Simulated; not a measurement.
The program is run on I (P1, 8 atoms in the cell), and the run fails. The aim is a self-consistent single point with DFT, PBE, plane waves, default PAW files.

Cell that was meant: a = 6.5917 Å, b = 6.5917 Å, c = 6.5917 Å, α = 90.00°, β = 90.00°, γ = 90.00°.

Part of the input:

Input for the program:
```yaml
  lattice:
    - [6.591725, 0.000000, 0.000000]
    - [0.000000, 6.591725, 0.000000]
    - [6.591725, 6.591725, 0.000000]
  atoms:
    - { symbol: I, position: [0.253409, -0.007036, 0.505710] }
    - { symbol: I, position: [0.749707, 0.001660, 0.496019] }
    - { symbol: I, position: [0.002896, 0.502884, 0.255866] }
    - { symbol: I, position: [-0.007468, 0.499668, 0.742198] }
    - { symbol: I, position: [0.505036, 0.246619, 0.002253] }
    - { symbol: I, position: [0.502015, 0.749648, -0.004225] }
    - { symbol: I, position: [-0.000815, 0.012715, -0.004993] }
    - { symbol: I, position: [0.495220, 0.493842, 0.507172] }
kpoints:
  mp_grid: { grid: [3, 3, 3] }
hamiltonian:
```

The program printed (abridged):

```
Error: invalid value for `crystal.lattice`: the lattice is degenerate (Ω = 0 Å³): its volume is under 1e-10 Å³
```

### Question
From the messages shown, name the fault and mend the input.

### Answer
The fault is linearly dependent lattice vectors. Three vectors in one plane span no volume, and the reciprocal lattice does not exist. To fix it, correct the lattice vector. The program stopped before any SCF iteration.

The sound input it was made from differs as follows (other fixes are possible):
```diff
-    - [6.591725, 6.591725, 0.000000]
+    - [0.000000, 0.000000, 6.591725]
```

With that input, the run converged in 7 iterations: free energy E − TS (on the zero of these files) -60099.9209 eV; Fermi level (on the code's own zero) 6.84 eV; pressure -0.15 GPa; largest force (vector length) 0.069 eV/Å (DFT, PBE, plane waves, default PAW files).

On the sound input: the starting cell was generated: these elements placed on a structure prototype, without a prior relaxation; it need not be a known phase or ordering of this composition. Its atoms were displaced at random. The program's pressure includes its estimate of the finite-basis (Pulay) stress.
